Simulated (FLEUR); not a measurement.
## Convergence series on SrMg3 (Pm-3m, 4 atoms in the cell)

```
CELL_PARAMETERS angstrom
      4.94302     0.00000     0.00000
      0.00000     4.94302     0.00000
      0.00000     0.00000     4.94302
ATOMIC_POSITIONS crystal
  Sr 0.00000 0.00000 0.00000
  Mg 0.50000 0.50000 0.00000
  Mg 0.00000 0.50000 0.50000
  Mg 0.50000 0.00000 0.50000
```

Method of the run: FLEUR with LDA (Vosko-Wilk-Nusair), all-electron FLAPW (FLEUR), scalar-relativistic valence.

The starting cell comes from a database of computed structures (which also holds hypothetical and non-ambient phases and stackings), without a prior relaxation at this level. Its lattice was rescaled by a random factor within 2.5 % of one. Values depend on the basis (sphere radii, cutoffs, local orbitals), which need not be converged.

Held fixed: xcFunctional = vwn; jspins = 1; l_soc = F; mode = hist; fermiSmearingEnergy = 0.00183747 Htr; mesh (inpgen div1-3) = 5 5 5; inpgen gamma flag = false; numbands = 0; maxIterBroyd = 15; imix = Anderson; alpha = 0.05; precondParam = 0; minDistance = 1e-05 me/bohr^3; ctail = T; kcrel = 0; coretail_lmax = 0; theta = 0. Moved along with it: Gmax, GmaxXC.

ΔF is the free energy per atom less that of the last row (4.65 1/bohr).

The series runs over Kmax = 2.4 1/bohr; 2.69 1/bohr; 3.18 1/bohr; 3.4 1/bohr; 3.6 1/bohr; 3.8 1/bohr; 4.08 1/bohr; 4.33 1/bohr; 4.65 1/bohr.

From which setting on does the energy stay within 10 meV/atom of the last one?

From Kmax = 3.18 1/bohr on; the one before it is off by 30 meV/atom.

| Kmax | ΔF (meV/atom) | basis size | iterations | rough core time (s) |
|---|---|---|---|---|
| 2.4 1/bohr | 103.0 | 197 | 12 | 20 |
| 2.69 1/bohr | 30.4 | 280 | 14 | 30 |
| 3.18 1/bohr | 3.2 | 461 | 14 | 40 |
| 3.4 1/bohr | 1.22 | 553 | 14 | 40 |
| 3.6 1/bohr | 0.51 | 655 | 14 | 50 |
| 3.8 1/bohr | 0.23 | 772 | 14 | 70 |
| 4.08 1/bohr | 0.08 | 948 | 14 | 80 |
| 4.33 1/bohr | 0.03 | 1141 | 14 | 100 |
| 4.65 1/bohr | 0.00 | 1398 | 14 | 200 |
